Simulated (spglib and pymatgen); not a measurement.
An unreduced description of a crystal follows.

```
BaH9IO5
1.0
    4.63841    -3.88056     5.49780
   -4.88486    10.95080    -0.28597
   -9.23544    -0.46377    -4.71756
Ba H I O
2 18 2 10
Direct
  0.99060   0.76784   0.93078
  0.68860   0.32224   0.14038
  0.06840   0.98544   0.65758
  0.92620   0.45634   0.93538
  0.56090   0.58644   0.44828
  0.91200   0.21214   0.73318
  0.18260   0.72894   0.35978
  0.74450   0.99464   0.66288
  0.61080   0.10464   0.41358
  0.11830   0.50364   0.62288
  0.48640   0.06114   0.89128
  0.76720   0.87794   0.33798
  0.19280   0.02894   0.17988
  0.49660   0.36114   0.71138
  0.75300   0.63374   0.13578
  0.55580   0.72274   0.41708
  0.14990   0.22794   0.37318
  0.93470   0.09544   0.40828
  0.12340   0.36734   0.65408
  0.52930   0.86214   0.69798
  0.43610   0.75924   0.91718
  0.24310   0.33084   0.15398
  0.60010   0.87354   0.64608
  0.29210   0.03304   0.83898
  0.71360   0.89864   0.37988
  0.75260   0.45094   0.88068
  0.38710   0.05704   0.23218
  0.92660   0.63914   0.19048
  0.19400   0.46904   0.61838
  0.07910   0.21654   0.42508
  0.96560   0.19144   0.69128
  0.48520   0.62104   0.45278
```

Question: What is the symmetry of this crystal? Give space group, standard cell and sites.

Answer: Triclinic, point group -1, Pearson symbol aP32; the primitive cell holds 32 atoms. Sites, in one of the equivalent choices of origin:

Space group P-1 (No. 2); a = 6.373 Å, b = c = 8.173 Å, α = 89.91°, β = 89.81°, γ = 73.15°

```tsv
atom	site	symmetry	x	y	z
Ba	2i	1	0.6724	0.2228	0.4670
H	2i	1	0.0115	0.0887	0.7755
H	2i	1	0.1403	0.1839	0.6651
H	2i	1	0.2038	0.1777	0.3430
H	2i	1	0.0305	0.6671	0.7923
H	2i	1	0.1816	0.4404	0.3336
H	2i	1	0.1777	0.4496	0.6720
H	2i	1	0.3713	0.0414	0.2328
H	2i	1	0.3453	0.3171	0.7898
H	2i	1	0.3396	0.5161	0.2250
I	2i	1	0.3326	0.7858	0.0007
O	2i	1	0.0608	0.0941	0.6620
O	2i	1	0.0093	0.6464	0.6761
O	2i	1	0.3412	0.0760	0.3476
O	2i	1	0.2820	0.3285	0.6785
O	2i	1	0.3154	0.4880	0.3389
```

Coordinates from mp-766855 of the Materials Project (computed, not measured). (spglib and pymatgen; tolerance 0.01 Å.)
